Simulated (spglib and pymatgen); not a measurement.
Space group P-62m (No. 189); a = 6.897 Å, b = 6.897 Å, c = 3.401 Å, α = 90.00°, β = 90.00°, γ = 120.00°

| atom | site | symmetry | x | y | z |
|---|---|---|---|---|---|
| Hf | 3g | m2m | 0.4032 | 0.4032 | 0.5000 |
| Mo | 3f | m2m | 0.0000 | 0.2530 | 0.0000 |
| P | 2c | -6.. | 0.3333 | 0.6667 | 0.0000 |
| P | 1b | -62m | 0.0000 | 0.0000 | 0.5000 |

Question: Describe the stacking of atomic layers parallel to (110) and the surface mesh of an ideal cut.

Answer: Surface mesh 3.401 Å × 11.946 Å, angle 90.0°, area 40.63 Å². The stacking repeats (up to a lateral shift) every 3.449 Å. Layers (atoms within 0.1 Å grouped), per mesh:

| layer | height (Å) | atoms | gap to next (Å) |
|---|---|---|---|
| 1 | 0.00 | Mo2 | 0.83 |
| 2 | 0.83 | Mo | 0.35 |
| 3 | 1.19 | Hf2 | 0.72 |
| 4 | 1.91 | Hf | 0.67 |
| 5 | 2.58 | P3 | 0.87 |

Coordinates from mp-7032 of the Materials Project (computed, not measured). (spglib and pymatgen; tolerance 0.01 Å.)
